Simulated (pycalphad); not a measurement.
CALPHAD calculation (pycalphad, COST 507 light-alloy database (1999)), 1 atm. These are 1990s assessments: newer ones move some temperatures and phases. Phase fractions are per mole of atoms. Kinetics are ignored, which matters at the lower temperatures.

Give the equilibrium state of Cr-16.79Al (wt.%) at 600 K.

ALCR2, fraction 0.582, with 20.6 Al wt.%; BCC_A2, fraction 0.418, with 11.9 Al wt.%.

Give the equilibrium state of Cr-16.79Al (wt.%) at 2000 K.

BCC_A2, fraction 0.524, with 13.4 Al wt.%; LIQUID, fraction 0.476, with 20.7 Al wt.%.

Database names, with the compositions (at.%) that they take in these runs: ALCR2: Cr 67 Al 33. BCC_A2 is bcc.
